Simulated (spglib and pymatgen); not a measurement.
An unreduced description of a crystal follows.

```
CELL_PARAMETERS angstrom
      9.66423     3.49145     0.72019
      3.21249     2.36671     5.20960
      6.85165    -2.63012    -3.03019
ATOMIC_POSITIONS crystal
  Al 0.64594 0.74011 0.12130
  Al 0.41250 0.27683 0.88786
  Al 0.41250 0.67027 0.88786
  Al 0.03358 0.54919 0.50894
  Al 0.03358 0.15575 0.50894
  Al 0.22304 0.91301 0.69840
  Al 0.22304 0.41301 0.69840
  Al 0.80014 0.08591 0.27550
  Ni 0.94930 0.93675 0.42466
  Ni 0.49678 0.88927 0.97214
  Y  0.84051 0.54554 0.31587
  Y  0.60557 0.28048 0.08093
```

Q: Find the space group, the conventional cell and the occupied Wyckoff positions.

A: Orthorhombic, point group mmm, Pearson symbol oS24; the primitive cell holds 12 atoms. Sites, in one of the equivalent choices of origin:

Space group Cmcm (No. 63); a = 4.048 Å, b = 15.355 Å, c = 6.562 Å, α = 90.00°, β = 90.00°, γ = 90.00°

```
atom  site  symmetry       x       y       z
----  ----  --------  ------  ------  ------
Y       4c       m2m  0.0000  0.3825  0.2500
Al      8f       m..  0.0000  0.1895  0.0533
Al      4a     2/m..  0.0000  0.0000  0.0000
Al      4c       m2m  0.0000  0.5771  0.2500
Ni      4c       m2m  0.0000  0.7263  0.2500
```

Structure: Materials Project mp-3602, relaxed with DFT. Analysis: spglib and pymatgen, 0.01 Å.
